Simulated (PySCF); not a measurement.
Gas-phase reaction: 2 AlCl₂OH + 2 H₂ → 2 AlH₃ + 4 Cl + O₂

Method: PySCF energies plus ideal-gas RRHO corrections (1 bar). † marks an energy on the PBE0/def2-TZVP geometry and frequencies; other levels use their own. Open shells (unrestricted): Cl (multiplicity 2, electronic degeneracy 6), O₂ (multiplicity 3); the rest are closed-shell singlets. Spin-orbit splitting is ignored; it lowers the true energy and changes the entropy of Cl. B3LYP is the form with VWN-RPA correlation. AlCl₂OH, AlH₃: computed as isolated molecules; such fragments, hydroxides, amides, oligomers or adducts are transient or little studied in the gas. The harmonic model lacks anharmonicity and excited electronic states, which grow with temperature; levels with a mode under 35 cm⁻¹ are left out.

ΔH° and ΔS° at 298 K: B3LYP/def2-TZVP† 2065 kJ, 386 J/K; PBE/def2-SVP 2073 kJ, 382 J/K; PBE0/def2-QZVP† 2133 kJ, 386 J/K; LDA/def2-TZVP† 2350 kJ, 386 J/K; ωB97M-V/def2-TZVP† 2169 kJ, 386 J/K.

Task: With the heat capacities included, give log10 K (1 bar) at 500, 600, 1000, 1400, 2000 K from B3LYP/def2-TZVP†, PBE/def2-SVP, PBE0/def2-QZVP†, LDA/def2-TZVP†, ωB97M-V/def2-TZVP†.

Result: 
```tsv
T (K)	B3LYP/def2-TZVP†	PBE/def2-SVP	PBE0/def2-QZVP†	LDA/def2-TZVP†	ωB97M-V/def2-TZVP†
500	-195.7	-196.8	-202.8	-225.4	-206.5
600	-159.9	-160.8	-165.7	-184.6	-168.8
1000	-88.2	-88.8	-91.7	-103.0	-93.6
1400	-57.5	-57.9	-60.0	-68.1	-61.3
2000	-34.4	-34.8	-36.2	-41.8	-37.1
```
